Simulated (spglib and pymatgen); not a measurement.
## LiTmSn structure problem

```yaml
crystal:
  lattice:
    - [9.24460, 0.00000, 0.00000]
    - [-4.62230, 8.00606, 0.00000]
    - [0.00000, 0.00000, 7.19732]
  atoms:
    - { symbol: Li, position: [0.66622, 0.83311, 0.21134] }
    - { symbol: Li, position: [0.83311, 0.66622, 0.71134] }
    - { symbol: Li, position: [0.16689, 0.83311, 0.21134] }
    - { symbol: Li, position: [0.33378, 0.16689, 0.71134] }
    - { symbol: Li, position: [0.16689, 0.33378, 0.21134] }
    - { symbol: Li, position: [0.83311, 0.16689, 0.71134] }
    - { symbol: Li, position: [0.66667, 0.33333, 0.32315] }
    - { symbol: Li, position: [0.33333, 0.66667, 0.82315] }
    - { symbol: Tm, position: [0.00000, 0.00000, 0.50085] }
    - { symbol: Tm, position: [0.00000, 0.00000, 0.00085] }
    - { symbol: Tm, position: [0.48881, 0.97762, 0.50666] }
    - { symbol: Tm, position: [0.51119, 0.48881, 0.00666] }
    - { symbol: Tm, position: [0.02238, 0.51119, 0.50666] }
    - { symbol: Tm, position: [0.51119, 0.02238, 0.00666] }
    - { symbol: Tm, position: [0.48881, 0.51119, 0.50666] }
    - { symbol: Tm, position: [0.97762, 0.48881, 0.00666] }
    - { symbol: Sn, position: [0.83332, 0.66665, 0.26985] }
    - { symbol: Sn, position: [0.16668, 0.83332, 0.76985] }
    - { symbol: Sn, position: [0.33335, 0.16668, 0.26985] }
    - { symbol: Sn, position: [0.16668, 0.33335, 0.76985] }
    - { symbol: Sn, position: [0.83332, 0.16668, 0.26985] }
    - { symbol: Sn, position: [0.66665, 0.83332, 0.76985] }
    - { symbol: Sn, position: [0.33333, 0.66667, 0.24145] }
    - { symbol: Sn, position: [0.66667, 0.33333, 0.74145] }
```

Task: Write the same structure as an XYZ file.

Result: 
```xyz
24
Lattice="9.2446 0.0000 0.0000 -4.6223 8.0061 0.0000 0.0000 0.0000 7.1973" Properties=species:S:1:pos:R:3 pbc="T T T"
Li     2.3081     6.6699     1.5211
Li     4.6223     5.3338     5.1197
Li    -2.3081     6.6699     1.5211
Li     2.3142     1.3361     5.1197
Li     0.0000     2.6723     1.5211
Li     6.9304     1.3361     5.1197
Li     4.6223     2.6687     2.3258
Li     0.0000     5.3374     5.9245
Tm     0.0000     0.0000     3.6048
Tm     0.0000     0.0000     0.0061
Tm     0.0000     7.8269     3.6466
Tm     2.4663     3.9134     0.0479
Tm    -2.1560     4.0926     3.6466
Tm     4.6223     0.1792     0.0479
Tm     2.1560     4.0926     3.6466
Tm     6.7783     3.9134     0.0479
Sn     4.6223     5.3372     1.9422
Sn    -2.3110     6.6716     5.5409
Sn     2.3113     1.3344     1.9422
Sn     0.0000     2.6688     5.5409
Sn     6.9333     1.3344     1.9422
Sn     2.3110     6.6716     5.5409
Sn     0.0000     5.3374     1.7378
Sn     4.6223     2.6687     5.3365
```

Structure: Materials Project mp-18189, relaxed with DFT. Worked out with spglib and pymatgen to 0.01 Å.
